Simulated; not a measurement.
AlF-, multiplicity 2 (lowest of 2S+1 = 2, 4 at CCSD(T)/def2-TZVPP on PBE0 minima; our sources give no spin for the ground state, which may be another), most abundant isotopes (18.9984 and 26.9815 u). Constants from fifth-degree fits in 1/R to seven points on the lowest solution found; no spin–orbit coupling, no relativity up to Kr; ω_e x_e and α_e move by some per cent with the fit.

Frozen-core correlation. CBS(a, b) extrapolates the correlation energy as X⁻³ and adds the Hartree–Fock energy of set b.

Programs: an electronic-structure code (Gaussian orbitals).

```tsv
level	r_e (Å)	ω_e (cm⁻¹)	ω_e x_e (cm⁻¹)	α_e (cm⁻¹)
PBE/def2-TZVPP	1.7566	606.7	4.85	0.00562
CCSD(T)/CBS(aug-cc-pV(T+d)Z, aug-cc-pV(Q+d)Z)	1.7034	692.7	5.65	0.00575
```

Q: Derive the rotational constants, the centrifugal constant, the fundamental, the zero-point energy and the force constant.

A: 
μ = 11.14847 u.
- PBE/def2-TZVPP: B_e = 16.8576/(μ r_e²) = 0.49003 cm⁻¹; B₀ = B_e − α_e/2 = 0.48722 cm⁻¹; D = 4B_e³/ω_e² = 1.28e-06 cm⁻¹; fundamental ω_e − 2ω_e x_e = 597 cm⁻¹; zero-point energy ω_e/2 − ω_e x_e/4 = 302 cm⁻¹; k = μ(2πcω_e)² = 242 N/m
- CCSD(T)/CBS(aug-cc-pV(T+d)Z, aug-cc-pV(Q+d)Z): B_e = 16.8576/(μ r_e²) = 0.52115 cm⁻¹; B₀ = B_e − α_e/2 = 0.51828 cm⁻¹; D = 4B_e³/ω_e² = 1.18e-06 cm⁻¹; fundamental ω_e − 2ω_e x_e = 681 cm⁻¹; zero-point energy ω_e/2 − ω_e x_e/4 = 345 cm⁻¹; k = μ(2πcω_e)² = 315 N/m

The program is a code for electronic structure.
